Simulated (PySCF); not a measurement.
Gas-phase reaction: SnCl₄ + 3 SnH₄ = 4 SnHCl + 4 H₂

Computed with PySCF and rigid-rotor harmonic-oscillator thermochemistry at 1 bar. † marks an energy on the PBE0/def2-TZVP geometry and frequencies. CCSD(T) freezes the core. All species are closed-shell singlets. B3LYP is the form with VWN-RPA correlation. Sn: scalar-relativistic def2 core potential, no spin-orbit coupling. SnHCl: computed as isolated molecules; such fragments, hydroxides, amides, oligomers or adducts are transient or little studied in the gas. CCSD(T) isn't extrapolated to the basis-set limit; its ΔH°(298 K) is 178.4 kJ in def2-SVP and 159.6 kJ in def2-TZVPP. The harmonic model lacks anharmonicity and excited electronic states, which grow with temperature; levels with a mode under 35 cm⁻¹ are left out. Soft modes under 120 cm⁻¹ make the harmonic entropy rough for SnCl₄.

```csv
level,"ΔE electronic, kJ","ΔH°(298 K), kJ","ΔS°(298 K), J/K","ΔG°(1000 K), kJ"
B3LYP/def2-TZVP†,51,26,564,-544
CCSD(T)/def2-TZVPP†,185,160,564,-411
M06-2X/def2-TZVP†,114,89,564,-482
PBE/def2-TZVP†,92,67,564,-504
PBE0/def2-SVP†,183,158,564,-412
LDA/def2-TZVP†,258,233,564,-338
```
ΔH° is lowest at B3LYP/def2-TZVP† and highest at LDA/def2-TZVP†. No reference value is set beside these.
